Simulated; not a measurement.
Seven cases of bond dissociation energy with Al to Br (electronic energies, kcal/mol); geometries: B3LYP-D3(BJ)/def2-TZVP. The cases were drawn at random from those of this class that have a high level and all functionals, leaving out states under which another spin lies or may lie. Left out are anions, K, Ca, elements past Kr, ionisation of Li, Na and Mg, pi-pi* triplets of linear molecules and other triplets made from a closed-shell parent. Runs that doubt their state, and full CI more than 15 mEh from coupled cluster, are set aside; a case stays where another high level and all functionals remain. AFQMC serves as high level only in triple zeta or larger, with a steady walk, a bar under 0.8 kcal/mol and agreement with other high levels or trials where they ran; where none ran, an unstable determinant or (outside 3d species) a high T1 diagnostic also bars it, so strongly correlated cases are thinned. No case was kept or dropped by the size of a functional's miss. High levels with a bar over 0.5 kcal/mol are left out too, and the seventh case lies inside the range of the six. Affinities count positive where energy is released, gaps as the second state minus the first. B3LYP is by the program in def2-TZVPD. High levels: P = CCSD(T)/CBS(cc-pV(Q+d)Z,cc-pV(5+d)Z) + [CCSDT(Q) - CCSD(T)]/cc-pV(5+d)Z + [FCI - CCSDT(Q)]/cc-pV(D+d)Z + core + X2C; Q = CCSD(T)/CBS(cc-pV(Q+d)Z,cc-pV(5+d)Z) + [CCSDT(Q) - CCSD(T)]/cc-pV(D+d)Z + core + X2C; R = CCSD(T)/CBS(cc-pV(Q+d)Z,cc-pV(5+d)Z) + [CCSDT(Q) - CCSD(T)]/cc-pV(T+d)Z + [CCSDTQ - CCSDT(Q)]/cc-pV(D+d)Z + core + X2C; S = CCSD(T)/CBS(cc-pV(T+d)Z,cc-pV(Q+d)Z) + [CCSDT(Q) - CCSD(T)]/cc-pV(D+d)Z + core + X2C; T = CCSD(T)/CBS(cc-pVQZ,cc-pV5Z) + [CCSDT(Q) - CCSD(T)]/cc-pVDZ. UHF or UKS for unpaired electrons; spin-orbit terms are left out. Cores are frozen in correlated methods (noble-gas shells, and filled d and f shells in the p block). Rows without X2C or -DK are non-relativistic. CBS(X,Y): correlation extrapolated as X^-3, Hartree-Fock from the larger set (Q,5: extrapolated as (X+1)exp(-9√X)). A bracket is a step between two methods taken in the basis named. The functionals are non-relativistic, so their misses hold any scalar relativity. 'core' is core correlation in cc-pwCVTZ (1s frozen past Ne), 'X2C' scalar relativity in cc-pVTZ-DK, both at CCSD(T). Full CI freezes restricted core orbitals, also for open shells; the composite that ends in it estimates full CI at the basis-set limit. For partners of very few electrons the exact lower level stands in for a higher one. Spin-orbit terms, left out, reach several kcal/mol for Br and I, and more for heavier atoms.

```json
[
 {"case": "SiHCl2F (dichloro(fluoro)silane, SMILES F[SiH](Cl)Cl) → SiHClF (SMILES Cl[SiH]F, doublet) + Cl (doublet)", "B3LYP": "107.9", "level": "S", "high level": "117.7"},
 {"case": "C2H6S (SMILES CCS) → C2H5S (SMILES C(S)[CH2], doublet) + H (doublet)", "B3LYP": "105.8", "level": "S", "high level": "109.3"},
 {"case": "H2S2 (SMILES SS) → 2 HS (SMILES [SH], doublet)", "B3LYP": "61.9", "level": "R", "high level": "67.8"},
 {"case": "CH2BrF (bromo(fluoro)methane, SMILES FCBr) → CH2F (SMILES [CH2]F, doublet) + Br (doublet)", "B3LYP": "69.9", "level": "T", "high level": "75.7"},
 {"case": "BH3S (SMILES BS) → BH2S (SMILES [BH]S, doublet) + H (doublet)", "B3LYP": "109.0", "level": "R", "high level": "110.4"},
 {"case": "HCl (SMILES Cl) → Cl (doublet) + H (doublet)", "B3LYP": "104.8", "level": "P", "high level": "107.4"},
 {"case": "CH6Si (methylsilane, SMILES C[SiH3]) → CH5Si (SMILES [SiH2]C, doublet) + H (doublet)", "B3LYP": "95.6", "level": "Q", "high level": "withheld"}
]
```

### Question
Fit a straight line from B3LYP to the high level over the first six rows by least squares, predict the seventh, and compare with the calculation.

### Answer
Means: B3LYP 93.22, high level 98.05. Sxx = 2281.63, Sxy = 2201.78, slope 0.9650, intercept +8.10 kcal/mol; residual standard deviation 3.3 kcal/mol. Seventh row: 0.9650·(95.6) +8.10 = 100.4 kcal/mol. The calculation gave 97.4 kcal/mol: the line differs from it by +3.0, B3LYP itself by -1.8.
